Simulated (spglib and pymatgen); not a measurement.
# Lu2InNi2 in Cmmm

Space group Cmmm (No. 65); a = 3.8289 Å, b = 13.9890 Å, c = 3.5332 Å, α = β = γ = 90.00°

```tsv
atom	site	symmetry	x	y	z
Lu	4j	m2m	0.5000	0.1399	0.5000
In	2a	mmm	0.0000	0.0000	0.0000
Ni	4i	m2m	0.0000	0.1984	0.0000
```

**Question.** Describe the stacking of atomic layers parallel to (100) and the surface mesh of an ideal cut.

**Answer.** Surface mesh 3.533 Å × 13.989 Å, angle 90.0°, area 49.43 Å². The stacking repeats (up to a lateral shift) every 1.914 Å. Layers (atoms within 0.1 Å grouped), per mesh:

```json
[
 {"layer": "1", "height (Å)": "0.00", "atoms": "In Lu2 Ni2", "gap to next (Å)": "1.91"}
]
```

Coordinates from mp-1068243 of the Materials Project (computed, not measured). (spglib and pymatgen; tolerance 0.01 Å.)
